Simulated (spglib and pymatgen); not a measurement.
## Na(CuO)2 in Pnma

Space group Pnma (No. 62); a = 6.128 Å, b = 2.930 Å, c = 13.106 Å, α = 90.00°, β = 90.00°, γ = 90.00°

```json
[
 {"atom": "Na", "site": "4c", "symmetry": ".m.", "x": "0.1499", "y": "0.2500", "z": "0.9226"},
 {"atom": "Cu", "site": "4c", "symmetry": ".m.", "x": "0.1374", "y": "0.2500", "z": "0.6106"},
 {"atom": "Cu", "site": "4c", "symmetry": ".m.", "x": "0.1104", "y": "0.2500", "z": "0.2418"},
 {"atom": "O", "site": "4c", "symmetry": ".m.", "x": "0.1449", "y": "0.2500", "z": "0.1014"},
 {"atom": "O", "site": "4c", "symmetry": ".m.", "x": "0.0759", "y": "0.2500", "z": "0.3809"}
]
```

**Question.** Expand the sites to the full conventional cell.

**Answer.** 20 atoms, in fractional coordinates:

```
atom       x       y       z
----  ------  ------  ------
Na    0.1499  0.2500  0.9226
Na    0.3501  0.7500  0.4226
Na    0.6499  0.2500  0.5774
Na    0.8501  0.7500  0.0774
Cu    0.1374  0.2500  0.6106
Cu    0.3626  0.7500  0.1106
Cu    0.6374  0.2500  0.8894
Cu    0.8626  0.7500  0.3894
Cu    0.1104  0.2500  0.2418
Cu    0.3896  0.7500  0.7418
Cu    0.6104  0.2500  0.2582
Cu    0.8896  0.7500  0.7582
O     0.1449  0.2500  0.1014
O     0.3551  0.7500  0.6014
O     0.6449  0.2500  0.3986
O     0.8551  0.7500  0.8986
O     0.0759  0.2500  0.3809
O     0.4241  0.7500  0.8809
O     0.5759  0.2500  0.1191
O     0.9241  0.7500  0.6191
```

Coordinates from mp-505090 of the Materials Project (computed, not measured). By spglib and pymatgen, symprec 0.01 Å.
